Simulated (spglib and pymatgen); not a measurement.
Simulated powder pattern, Co Kα, λ = 1.79026 Å (kinematic, ideal powder, no thermal factors, no anomalous dispersion; the 14 strongest lines at most, above 1 %, up to 2θ = 90°):

```csv
2θ (°),I/Imax (%)
13.37,100
21.52,71
31.89,84
33.91,98
33.94,34
35.08,46
44.77,30
49.61,65
57.34,32
58.86,20
59.45,25
59.68,36
60.71,28
68.52,20
```

Question: To which candidate does the pattern belong?
(A) GdHfF7, P2₁ (No. 4), a = 6.0742 Å, b = 5.7257 Å, c = 8.2406 Å, α = γ = 90.00°, β = 102.26°
(B) KGdF4, Pnma (No. 62), a = 6.1343 Å, b = 3.6434 Å, c = 15.3815 Å, α = β = γ = 90.00°
(C) K2ZrF6, Cmcm (No. 63), a = 6.5602 Å, b = 11.4105 Å, c = 6.8827 Å, α = β = γ = 90.00°
(D) K2ZrF6, C2/c (No. 15), a = 6.5426 Å, b = 11.3894 Å, c = 6.9419 Å, α = γ = 90.00°, β = 90.53°

Answer: B, KGdF4, Pnma (No. 62), a = 6.1343 Å, b = 3.6434 Å, c = 15.3815 Å, α = β = γ = 90.00°

Other candidates: K2ZrF6, DFT-relaxed, Materials Project mp-13596; GdHfF7, DFT-relaxed, Materials Project mp-1212387; K2ZrF6, DFT-relaxed, Materials Project mp-5450.

The structure is the DFT-relaxed one (GGA, GGA+U or r2SCAN) of Materials Project entry mp-1211415. (spglib and pymatgen; tolerance 0.01 Å.)
